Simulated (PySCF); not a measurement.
Gas-phase reaction: 2 GaBr3 + 3 I2 = 2 GaI3 + 3 Br2

Computed with PySCF (xtb for GFN2) and rigid-rotor harmonic-oscillator thermochemistry at 1 bar. † marks an energy on the PBE0/def2-TZVP geometry and frequencies; other levels use their own. MP2 and CCSD(T) freeze the core. All species are closed-shell singlets. B3LYP is the form with VWN-RPA correlation. I: scalar-relativistic def2 core potential, no spin-orbit coupling. Br, Ga: all electrons, no relativistic terms. MP2 isn't extrapolated to the basis-set limit; its ΔH°(298 K) is 260.9 kJ in def2-SVP and 238.4 kJ in def2-TZVPP. CCSD(T) isn't extrapolated to the basis-set limit; its ΔH°(298 K) is 247.6 kJ in def2-SVP and 242.1 kJ in def2-TZVPP. The harmonic model lacks anharmonicity and excited electronic states, which grow with temperature; levels with a mode under 35 cm⁻¹ are left out. Soft modes under 120 cm⁻¹ make the harmonic entropy rough for GaBr3, GaI3.

| level | ΔE electronic, kJ | ΔH°(298 K), kJ | ΔS°(298 K), J/K | ΔG°(600 K), kJ |
|---|---|---|---|---|
| B3LYP/def2-TZVP† | 248 | 248 | 5 | 245 |
| CCSD(T)/def2-SVP† | 248 | 248 | 5 | 245 |
| CCSD(T)/def2-TZVPP† | 242 | 242 | 5 | 239 |
| GFN2-xTB | 99 | 99 | -2 | 100 |
| HF/def2-TZVP† | 289 | 289 | 5 | 286 |
| M06-2X/def2-TZVP† | 254 | 254 | 5 | 251 |
| MP2/def2-TZVPP† | 239 | 238 | 5 | 236 |
| PBE/def2-TZVP† | 229 | 229 | 5 | 226 |
| PBE0/def2-TZVP | 244 | 244 | 5 | 241 |
| LDA/def2-TZVP† | 229 | 229 | 5 | 226 |
| ωB97M-V/def2-TZVP† | 252 | 252 | 5 | 249 |
ΔH° is lowest at GFN2-xTB and highest at HF/def2-TZVP†. No reference value is set beside these.
